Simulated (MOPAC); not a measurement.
Job for MOPAC: PM7 on AlF (SMILES [F][Al]), 2S+1 = 3, a spin state set in the input, which need not be the lowest.

```
PM7 1SCF PRECISE CHARGE=0 UHF MS=1 THREADS=1
AlF

F     -0.00000000 1    -0.00000000 1    -0.98439667 1
Al     0.00000000 1     0.00000000 1     0.68150539 1
```

It printed:

```
*******************************************************************************
 **                                                                           **
 **                              MOPAC v23.2.5                                **
 **                                                                           **
 *******************************************************************************
 ** MOPAC's Digital Object Identifier: https://doi.org/10.5281/zenodo.6511958 **
 **                                                                           **
 ** Please cite the open-source release paper for use of this MOPAC version:  **
 ** J. E. Moussa and J. J. P. Stewart (2026)                                  **
 ** MOPAC: An open-source semiempirical molecular orbital program             **
 ** J. Open Source Softw., 11(119), 8025, https://doi.org/10.21105/joss.08025 **
 *******************************************************************************

                              PM7 CALCULATION RESULTS

 *******************************************************************************
 *  PM7        - The PM7 Hamiltonian to be used
 *  UHF        - UNRESTRICTED HARTREE-FOCK CALCULATION
 *
 *
 *
 *                 CHARGE ON SYSTEM = 0
 *
 *
 *
 *  MS=        - IN MECI, MAGNETIC COMPONENT OF SPIN =  1.0
 *  PRECISE    - TIGHTER CRITERIA TO BE USED
 *  1SCF       - DO 1 SCF AND THEN STOP
 *  THREADS=1  - MULTI-THREADING NOT USED
 *  T=         - A TIME OF 172800.0 SECONDS REQUESTED
 *  DUMP=N     - RESTART FILE WRITTEN EVERY 7200.0 SECONDS REQUESTED
 *******************************************************************************
PM7 1SCF PRECISE CHARGE=0 UHF MS=1 THREADS=1
 AlF

   ATOM   CHEMICAL          X               Y               Z
  NUMBER   SYMBOL      (ANGSTROMS)     (ANGSTROMS)     (ANGSTROMS)

     1       F         -0.00000000  *  -0.00000000  *  -0.98439667  *
     2      Al          0.00000000  *   0.00000000  *   0.68150539  *



          CARTESIAN COORDINATES

    NO.       ATOM           X           Y           Z

     1         F         -0.0000     -0.0000     -0.9844
     2        Al          0.0000      0.0000      0.6815

 General Reference for PM7:
 "Optimization of Parameters for Semiempirical Methods VI: More Modifications to the
 NDDO Approximations and Re-optimization of Parameters", J. J. P. Stewart, J. Mol. Mod., 1:32, 19 (2013)
 https://link.springer.com/article/10.1007/s00894-012-1667-x

           Empirical Formula: F Al  =     2 atoms



      MOLECULAR POINT GROUP   :   C*v


          UHF CALCULATION, NO. OF ALPHA ELECTRONS =    6
                           NO. OF BETA  ELECTRONS =    4

 -------------------------------------------------------------------------------
 PM7 1SCF PRECISE CHARGE=0 UHF MS=1 THREADS=1
 AlF



     1SCF WAS SPECIFIED, SO BFGS WAS NOT USED
     SCF FIELD WAS ACHIEVED


                              PM7 CALCULATION
                                                       MOPAC v23.2.5 Linux




          FINAL HEAT OF FORMATION =         -1.33608 KCAL/MOL =      -5.59017 KJ/MOL


          COSMO AREA              =         79.88 SQUARE ANGSTROMS
          COSMO VOLUME            =         65.43 CUBIC ANGSTROMS

          IONIZATION POTENTIAL    =          9.370055 EV
          ALPHA SOMO LUMO (EV)    =         -9.370 -3.913
          BETA  SOMO LUMO (EV)    =        -16.007 -2.369
          NO. OF ALPHA ELECTRONS  =          6
          NO. OF BETA  ELECTRONS  =          4
          MOLECULAR WEIGHT        =         45.9799         POINT GROUP:  C*v

          MOLECULAR DIMENSIONS (Angstroms)

            Atom       Atom       Distance
           Al     2    F     1     1.66590
           Al     2    F     1     0.00000
            F     1   Al     2     0.00000


          SCF CALCULATIONS        =          1





   ATOM   CHEMICAL          X               Y               Z
  NUMBER   SYMBOL      (ANGSTROMS)     (ANGSTROMS)     (ANGSTROMS)

     1       F         -0.00000000  *  -0.00000000  *  -0.98439667  *
     2      Al          0.00000000  *   0.00000000  *   0.68150539  *

                             CARTESIAN COORDINATES

   1    F       -0.000000000    -0.000000000    -0.984396670
   2   Al        0.000000000     0.000000000     0.681505390


           Empirical Formula: F Al  =     2 atoms



      MOLECULAR POINT GROUP   :   C*v


          ALPHA EIGENVALUES
 -41.35250 -16.68411 -16.42813 -16.01448 -13.57974  -9.37006  -3.91322  -1.43506
  13.64157  13.64831  14.39076  14.65729  16.39217


           BETA EIGENVALUES
 -41.33621 -16.65863 -16.30898 -16.00705  -2.36946  -2.13356  -1.00152  -0.37065
  15.79927  15.85471  16.05475  16.90378  18.00487


              NET ATOMIC CHARGES AND DIPOLE CONTRIBUTIONS

  ATOM NO.   TYPE          CHARGE      No. of ELECS.   s-Pop       p-Pop       d-Pop
    1          F          -0.189164        7.1892     1.90580     5.28337
    2         Al           0.189164        2.8108     0.88128     1.64933     0.28023
 DIPOLE           X         Y         Z       TOTAL
 POINT-CHG.     0.000     0.000     1.514     1.514
 HYBRID        -0.000     0.000    -0.505     0.505
 SUM           -0.000     0.000     1.008     1.008


          ATOMIC ORBITAL ELECTRON POPULATIONS

     Atom    s        px        py        pz      x^2-y^2     xz        z^2       yz        xy
    1  F   1.90580   1.88222   1.75776   1.64339
    2 Al   0.88128   1.03682   0.16593   0.44658   0.00222   0.08096   0.12074   0.07631   0.00000


                    (SZ)    =    1.000000
                    (S**2)  =    2.002602


          ATOMIC ORBITAL SPIN POPULATIONS

    Atom   Total    s     px     py     pz   x^2-y^2  xz     z^2    yz     xy
         Atomic
    1  F  0.0057  0.000  0.038 -0.028 -0.004
    2 Al  1.9943  0.786  0.948  0.027  0.214  0.002  0.014  0.001  0.001  0.000

 **********************
 *                    *
 * JOB ENDED NORMALLY *
 *                    *
 **********************




 == MOPAC DONE ==
```

The run finished.

Cost: very roughly 0.03 core-seconds.
